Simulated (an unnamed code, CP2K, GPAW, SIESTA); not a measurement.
# Code comparison for SrCaI₄ (P1, 6 atoms in the cell)

Band-structure calculation.

```xyz
6
Lattice="7.2807 0.0000 0.0000 0.0000 4.6621 0.0000 -0.0320 0.0000 8.1093" Properties=species:S:1:pos:R:3 pbc="T T T"
Sr     0.0097     0.0144    -0.0137
Ca    -0.0069     2.3315     4.0400
I      1.7228    -0.0063     2.8154
I      5.5198     0.0142     5.2933
I      1.7910     2.3332     6.6860
I      5.4452     2.3062     1.4521
```

Shared settings, as the unnamed code writes them: kpoints.mp_grid.grid = 2 3 2; scf.occupations.method = fixed. Potentials and cutoffs stand in the table.

```csv
code,model,gap along the path (eV),smallest direct gap (eV),cutoff
SIESTA,"GGA PBEsol, numerical atomic orbitals DZP, PseudoDojo PBEsol standard norm-conserving potentials (rewritten from UPF to PSML)",4.15,4.15,grid 300 Ry
GPAW,"PBEsol, GPAW PAW datasets PBEsol (made by gpaw-setup)",3.63,3.66,600 eV
CP2K,"PBEsol, GPW, DZVP-MOLOPT-SR-GTH basis, GTH-PBE potentials (GTH_POTENTIALS)",3.66,3.66,grid 500 Ry
unnamed code,"PBEsol, PAW files made with PBE",3.65,3.65,default
```

On the unnamed code's run: spin-orbit coupling is off.

The spread over the programs that give each value: gap along the path within 0.52 eV; smallest direct gap within 0.50 eV.

SIESTA and CP2K use small atom-centred bases, whose incompleteness enters pressures, forces and empty levels differently from a plane-wave cutoff.

In the gap along the path, SIESTA stands apart from the plane-wave programs.

The starting cell comes from a database of computed structures (which also holds hypothetical and non-ambient phases and stackings), without a prior relaxation at this level. Its atoms were displaced at random from the sites of space group no. 10.

Left out of this page: Quantum ESPRESSO and Elk (not drawn, or without a comparable value).

Keys are those of the unnamed code.
